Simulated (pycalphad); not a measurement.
All values are pycalphad results on the COST 507 light-alloy database (1999) (1 atm), not direct measurements. The data set is of 1999 and partly superseded. Diffusion is slow at the low end, where real alloys seldom reach equilibrium.

Task: How does the equilibrium phase assembly of Al-1.312Cu-2.016Mg (wt.%) change on cooling from 1100 K to 420 K?

Result: 
```csv
T (K),phases above,phases below
919.9,LIQUID,FCC_A1 + LIQUID
865.8,FCC_A1 + LIQUID,FCC_A1
676.8,FCC_A1,FCC_A1 + SPHASE
499.0,FCC_A1 + SPHASE,FCC_A1 + SPHASE + TAU
```
Changes were sought between steps of 40 K, so a narrower field can be missed.

Database names, with the compositions (at.%) that they take in these runs: SPHASE: Al 50 Cu 25 Mg 25; TAU: Al 50 Mg 39 Cu 10. FCC_A1 is fcc.
